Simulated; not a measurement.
A self-consistent single point of Rb₃TlF₆ (P1, 10 atoms in the cell) with the unnamed code.

Method: PBE0, default PAW files made with PBE (plane waves; the unnamed code).

```xyz
10
Lattice="0.0000 4.7503 4.7503 4.7503 0.0000 4.7503 4.7503 4.7503 0.0000" Properties=species:S:1:pos:R:3 pbc="T T T"
Rb     7.1837     7.1692     7.0775
Rb     2.3725     2.3860     2.3757
Rb     4.7070     4.7667     4.7820
Tl    -0.0433    -0.0206     0.0381
F      2.1270     4.7080     4.7501
F      7.3475     4.7728     4.7139
F      4.7970     2.1867     4.8183
F      4.6921     7.2969     4.7272
F      4.8025     4.7614     2.1709
F      4.7664     4.7253     7.2987
```

Reference input (self-consistent single point, DFT, PBE0, plane waves, default PAW files made with PBE): basis.ecutwfc = 420 eV; kpoints.mp_grid.grid = 2 2 2; hamiltonian.xc = pbe0; hamiltonian.pseudopotentials = {kind: paw} (the program's default PAW files); scf.occupations.method = fixed. This run's input differs from it in these lines:

Input for the unnamed code:
```diff
@@ -18,3 +18,3 @@
 basis:
-  ecutwfc: 420.0
+  ecutwfc: 335.0
 kpoints:
```

The program printed (abridged):

```
   [... inner SCF lines left out ...]
SCF 1 stopped early in 4 iterations: F = -26102.343884 eV  dr2 = 1.43e-4
Functional: x = 0.75 pbe(κ = 0.804, μ = 0.2195149727645171) + 0.25 exact, c = pbe(β = 0.06672455060314922)
Exchange kernel: α = 0.2500, full range, Wigner–Seitz truncation, v(0) = 4966.9931 eV·Å³, q-mesh 2×2×2, nearest image of the exchange supercell L = 13.44 Å, …
SCF 2 stopped early in 6 iterations: F = -26109.405911 eV  dr2 = 8.34e-6
hybrid outer 1: dexx = +4.290e-2 eV, tail = 7.46e-5 eV
   [... lines left out ...]
hybrid outer 2: dexx = +1.612e-6 eV, tail = 2.92e-8 eV, Δε = 6.93e-3 eV (about 1.59e-4 eV left of the loop's levels), ΔF = 2.90e-2 eV/Å (tail 3.09e-3)
Exchange kernel: α = 0.2500, full range, Wigner–Seitz truncation, v(0) = 4966.9931 eV·Å³, q-mesh 2×2×2, nearest image of the exchange supercell L = 13.44 Å, …
SCF 4 converged in 2 iterations: F = -26109.406332 eV  dr2 = 2.39e-10
hybrid outer 3: dexx = +9.085e-10 eV, tail = 5.91e-10 eV, Δε = 8.93e-5 eV (about 1.40e-5 eV left of the loop's levels), ΔF = 1.85e-4 eV/Å (tail 4.47e-4)
hybrid SCF converged: 3 outer / 14 inner (+4 warm-up), last move |dexx| = 9.08e-10 eV, tail = 5.91e-10 eV
Stability not checked (fock_operator)
Free energy (F): -26109.406332 eV
Frozen-core exchange: fock
Internal energy: -26109.406332 eV  (E = F + TS)
E sigma→0 (E₀):  -26109.406332 eV
Fermi energy:    -0.155854 eV
--- Forces (eV/Å), atoms counted from 1 ---
  atom   1  Rb    -0.00573342     0.02212801     0.04648844
  atom   2  Rb    -0.08523094    -0.02045901    -0.00478523
  atom   3  Rb     0.10949228    -0.13769051    -0.21829988
  atom   4  Tl     0.69330383     0.23762047    -0.76486263
   [... lines left out ...]
  atom  10  F     -0.04543097     0.01079253     0.98004473
--- Stress (GPa, compression-positive) ---
        0.188010      -0.080528      -0.039377
       -0.080528      -0.204424      -0.197665
       -0.039377      -0.197665      -0.002749
  P = ⅓ Tr σ = -0.0064 GPa (-0.064 kbar)
  The stress holds the Pulay correction. Without it, at fixed plane waves, as pw.x and ABINIT print it: P = -6.1771 GPa
```

The run converged, with 18 iterations in all over 4 SCF loops. Against the reference run the free energy rises by 93.9 meV/atom, the pressure goes from 0.12 to -0.01 GPa, the largest force goes from 1.081 to 1.059 eV/Å and the gap on the mesh hardly changes (6.245 to 6.246 eV).

The starting cell comes from a database of computed structures (which also holds hypothetical and non-ambient phases and stackings), without a prior relaxation at this level. Its atoms were displaced at random from the sites of space group no. 225. Spin-orbit coupling is off. Forces in this geometry exceed 1 eV/Å. The unnamed code's pressure includes its estimate of the finite-basis (Pulay) stress. Without the estimate this run gives -6.18 GPa. The cutoff lies below the one recommended for these files.

Cost on one core of a shared machine: roughly 3 min.
